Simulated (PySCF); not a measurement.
Gas-phase reaction: 2 ZrO2 + 3 Cl2 + H2O ⇌ 2 ZrCl3OH + O3

Computed with PySCF (xtb for GFN2) and rigid-rotor harmonic-oscillator thermochemistry at 1 bar. S°(298 K) at PBE0/def2-TZVP differs from the NASA 1993 table for ZrO2 (-6 J/mol/K); whether the harmonic model or the table's entry is off was not settled. † marks an energy on the PBE0/def2-TZVP geometry and frequencies; other levels use their own. MP2 freezes the core. All species are closed-shell singlets. Zr: scalar-relativistic def2 core potential, no spin-orbit coupling. ZrCl3OH: computed as isolated molecules; such fragments, hydroxides, amides, oligomers or adducts are transient or little studied in the gas. MP2 isn't extrapolated to the basis-set limit; its ΔH°(298 K) is -1151.5 kJ in def2-SVP and -1036.2 kJ in def2-TZVPP. The harmonic model lacks anharmonicity and excited electronic states, which grow with temperature; levels with a mode under 35 cm⁻¹ are left out. Strong static correlation: O3. Soft modes under 120 cm⁻¹ make the harmonic entropy rough for ZrCl3OH.

ΔH° and ΔS° at 298 K: BLYP/def2-TZVP† -986 kJ, -388 J/K; GFN2-xTB -1465 kJ, -373 J/K; M06-2X/def2-TZVP† -1078 kJ, -388 J/K; MP2/def2-TZVPP† -1036 kJ, -388 J/K; ωB97X-V/def2-TZVP† -1115 kJ, -388 J/K.

Q: With the heat capacities included, give log10 K (1 bar) at 500, 600, 800, 1200, 2500 K from BLYP/def2-TZVP†, GFN2-xTB, M06-2X/def2-TZVP†, MP2/def2-TZVPP†, ωB97X-V/def2-TZVP†.

A: 
| T (K) | BLYP/def2-TZVP† | GFN2-xTB | M06-2X/def2-TZVP† | MP2/def2-TZVPP† | ωB97X-V/def2-TZVP† |
|---|---|---|---|---|---|
| 500 | 82.9 | 133.7 | 92.5 | 88.2 | 96.4 |
| 600 | 65.9 | 108.4 | 73.9 | 70.3 | 77.1 |
| 800 | 44.8 | 76.8 | 50.8 | 48.1 | 53.2 |
| 1200 | 23.9 | 45.4 | 27.9 | 26.1 | 29.5 |
| 2500 | 2.8 | 13.4 | 4.7 | 3.8 | 5.4 |
